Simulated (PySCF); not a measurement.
Gas-phase reaction: BF3.H2O + 2 BH + 3 FO ⇌ 2 H2O2 + 3 BF2

Energies from PySCF (xtb for GFN2), thermal terms from the rigid-rotor harmonic-oscillator model, ideal gas at 1 bar. † marks an energy on the PBE0/def2-TZVP geometry and frequencies; other levels use their own. MP2 and CCSD(T) freeze the core. Open shells (unrestricted): FO (multiplicity 2), BF2 (multiplicity 2); the rest are closed-shell singlets. GFN2 has no spin-polarisation term. Spin-orbit splitting is ignored; it lowers the true energy and changes the entropy of FO. B3LYP is the form with VWN-RPA correlation. Adducts (BF3.H2O) have no counterpoise correction, and HF, PBE, BLYP, B3LYP and PBE0 lack dispersion. BF3.H2O: computed as isolated molecules; such fragments, hydroxides, amides, oligomers or adducts are transient or little studied in the gas. MP2 isn't extrapolated to the basis-set limit. CCSD(T) isn't extrapolated to the basis-set limit. Warning, point group unlike the PBE0 one: H2O2 (GFN2-xTB).

```tsv
level	ΔH°(298 K), kJ
B3LYP/def2-TZVP†	[?]
CCSD(T)/def2-SVP†	-1500
GFN2-xTB	-1755
HF/def2-TZVP†	[?]
MP2/def2-SVP†	-1685
PBE0/def2-TZVP	[?]
r2SCAN/def2-TZVP†	-1625
```

Q: What belongs in the gaps?

A: 
- B3LYP/def2-TZVP†, ΔH°(298 K), kJ: -1561
- HF/def2-TZVP†, ΔH°(298 K), kJ: -1440
- PBE0/def2-TZVP, ΔH°(298 K), kJ: -1599
